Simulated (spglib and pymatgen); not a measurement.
Space group P4/nmm, origin choice 1 (No. 129); a = b = 4.566 Å, c = 10.759 Å, α = β = γ = 90.00°

```
atom  site  symmetry       x       y       z
----  ----  --------  ------  ------  ------
Sr      2c       4mm  0.5000  0.0000  0.2366
Cu      2c       4mm  0.0000  0.5000  0.3671
Cu      2a      -4m2  0.0000  0.0000  0.0000
Sb      2c       4mm  0.0000  0.5000  0.1285
Sb      2b      -4m2  0.5000  0.5000  0.5000
```

Problem. List the spots of the zero-order Laue zone for the beam along [211].

Solution. one of each Friedel pair, out to 0.86 1/Å (kinematic intensities, thin crystal, no double diffraction; above 0.5 % of the strongest):

| hkl | g (1/Å) | d (Å) | I (%) |
|---|---|---|---|
| 0 1 -1 | 0.238 | 4.203 | 3.4 |
| 1 0 -2 | 0.287 | 3.481 | 7.2 |
| 1 -1 -1 | 0.323 | 3.093 | 42 |
| 0 2 -2 | 0.476 | 2.102 | 14 |
| 2 -1 -3 | 0.564 | 1.775 | 66 |
| 2 0 -4 | 0.575 | 1.741 | 12 |
| 1 2 -4 | 0.615 | 1.626 | 1.5 |
| 2 -2 -2 | 0.647 | 1.546 | 8.4 |
| 2 1 -5 | 0.675 | 1.481 | 59 |
| 1 -3 1 | 0.699 | 1.431 | 7.6 |
| 0 3 -3 | 0.714 | 1.401 | 41 |
| 2 -3 -1 | 0.795 | 1.258 | 1.8 |
| 2 2 -6 | 0.833 | 1.200 | 15 |
| 3 -1 -5 | 0.834 | 1.199 | 1.3 |
| 1 3 -5 | 0.834 | 1.199 | 1.3 |
| 3 0 -6 | 0.862 | 1.160 | 4.9 |

The structure is the DFT-relaxed one (GGA, GGA+U or r2SCAN) of Materials Project entry mp-505515. Worked out with spglib and pymatgen to 0.01 Å.
